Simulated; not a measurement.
Species: C₂H₅Si, SMILES `[CH2][SiH]=C` (H–C–Si–C torsion 180°) (charge 0, multiplicity 2).

**Question.** Give a relaxed geometry from PBE0-D3(BJ)/def2-TZVP.

**Answer.** This is not unique; one that fits is the end point of this relaxation, one of several conformers (outside a Z-matrix the atoms follow the SMILES, hydrogens last).
Cartesian coordinates (Å) in one orientation:
```xyz
8

C      1.520    -0.047    -0.354
Si    -0.028     0.532     0.221
C     -1.495    -0.421     0.160
H      2.421     0.554    -0.311
H      1.640    -1.037    -0.779
H     -0.101     1.897     0.786
H     -1.508    -1.428    -0.242
H     -2.448    -0.050     0.519
```
